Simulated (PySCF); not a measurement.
C₃H₆O₂Si, SMILES C[C@@H]1C(=O)[SiH2]O1. Geometry: B3LYP-D3(BJ)/def2-SVP. The structure was generated by enumeration; whether it is a known compound was not checked.

Computed equilibrium geometry at B3LYP-D3(BJ)/def2-SVP (PySCF confirms it by a frequency run) as a Z-matrix:
```
C
H 1 1.1073
O 1 1.4440 2 110.13
C 1 1.5162 2 110.71 3 125.60
H 4 1.1003 1 110.36 2 -61.81
H 4 1.1009 5 109.05 1 -120.54
H 4 1.1013 5 108.37 6 -118.14
C 1 1.5569 2 109.85 3 -107.44
O 8 1.1953 1 129.52 2 -67.58
Si 3 1.6979 1 99.65 2 -113.62
H 10 1.4900 3 114.31 1 -118.16
H 10 1.4902 11 109.27 3 129.73
```
